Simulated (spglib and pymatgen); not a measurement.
## NaFeF$_{3}$ in Pnma

Space group Pnma (No. 62); a = 5.675 Å, b = 7.757 Å, c = 5.400 Å, α = 90.00°, β = 90.00°, γ = 90.00°

```json
[
 {"atom": "Na", "site": "4c", "symmetry": ".m.", "x": "0.0698", "y": "0.2500", "z": "0.9786"},
 {"atom": "Fe", "site": "4b", "symmetry": "-1", "x": "0.0000", "y": "0.0000", "z": "0.5000"},
 {"atom": "F", "site": "4c", "symmetry": ".m.", "x": "0.4521", "y": "0.2500", "z": "0.1265"},
 {"atom": "F", "site": "8d", "symmetry": "1", "x": "0.1889", "y": "0.5589", "z": "0.1973"}
]
```

**Question.** Expand the sites to the full conventional cell.

**Answer.** 20 atoms, in fractional coordinates:

```json
[
 {"atom": "Na", "x": "0.0698", "y": "0.2500", "z": "0.9786"},
 {"atom": "Na", "x": "0.4302", "y": "0.7500", "z": "0.4786"},
 {"atom": "Na", "x": "0.5698", "y": "0.2500", "z": "0.5214"},
 {"atom": "Na", "x": "0.9302", "y": "0.7500", "z": "0.0214"},
 {"atom": "Fe", "x": "0.0000", "y": "0.0000", "z": "0.5000"},
 {"atom": "Fe", "x": "0.0000", "y": "0.5000", "z": "0.5000"},
 {"atom": "Fe", "x": "0.5000", "y": "0.0000", "z": "0.0000"},
 {"atom": "Fe", "x": "0.5000", "y": "0.5000", "z": "0.0000"},
 {"atom": "F", "x": "0.0479", "y": "0.7500", "z": "0.6265"},
 {"atom": "F", "x": "0.4521", "y": "0.2500", "z": "0.1265"},
 {"atom": "F", "x": "0.5479", "y": "0.7500", "z": "0.8735"},
 {"atom": "F", "x": "0.9521", "y": "0.2500", "z": "0.3735"},
 {"atom": "F", "x": "0.1889", "y": "0.5589", "z": "0.1973"},
 {"atom": "F", "x": "0.1889", "y": "0.9411", "z": "0.1973"},
 {"atom": "F", "x": "0.3111", "y": "0.0589", "z": "0.6973"},
 {"atom": "F", "x": "0.3111", "y": "0.4411", "z": "0.6973"},
 {"atom": "F", "x": "0.6889", "y": "0.5589", "z": "0.3027"},
 {"atom": "F", "x": "0.6889", "y": "0.9411", "z": "0.3027"},
 {"atom": "F", "x": "0.8111", "y": "0.0589", "z": "0.8027"},
 {"atom": "F", "x": "0.8111", "y": "0.4411", "z": "0.8027"}
]
```

Coordinates from mp-505066 of the Materials Project (computed, not measured). By spglib and pymatgen, symprec 0.01 Å.
